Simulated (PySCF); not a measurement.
Gas-phase reaction: TiF₄ + 4 Br₂ = TiBr₄ + 4 BrF

Computed with PySCF and rigid-rotor harmonic-oscillator thermochemistry at 1 bar. † marks an energy on the PBE0/def2-TZVP geometry and frequencies; other levels use their own. 6-31G* has spherical d functions here. All species are closed-shell singlets. B3LYP is the form with VWN-RPA correlation. Br: all electrons, no relativistic terms. The harmonic model lacks anharmonicity and excited electronic states, which grow with temperature; levels with a mode under 35 cm⁻¹ are left out. Soft modes under 120 cm⁻¹ make the harmonic entropy rough for TiBr₄.

ΔH° and ΔS° at 298 K: B3LYP/6-31G* 744 kJ, 27 J/K; M06-2X/def2-TZVP† 674 kJ, 27 J/K; PBE0/def2-TZVP 674 kJ, 27 J/K; r2SCAN/def2-TZVP† 662 kJ, 27 J/K; LDA/def2-TZVP† 652 kJ, 27 J/K.

**Question.** With the heat capacities included, give log10 K (1 bar) at 600, 800, 1400, 1600, 2500 K from B3LYP/6-31G*, M06-2X/def2-TZVP†, PBE0/def2-TZVP, r2SCAN/def2-TZVP†, LDA/def2-TZVP†.

**Answer.** 
```
T (K)  B3LYP/6-31G*  M06-2X/def2-TZVP†  PBE0/def2-TZVP  r2SCAN/def2-TZVP†  LDA/def2-TZVP†
-----  ------------  -----------------  --------------  -----------------  --------------
600           -63.3              -57.2           -57.2              -56.2           -55.3
800           -47.1              -42.5           -42.5              -41.8           -41.1
1400          -26.2              -23.6           -23.6              -23.2           -22.8
1600          -22.7              -20.5           -20.5              -20.1           -19.7
2500          -13.9              -12.5           -12.5              -12.3           -12.1
```
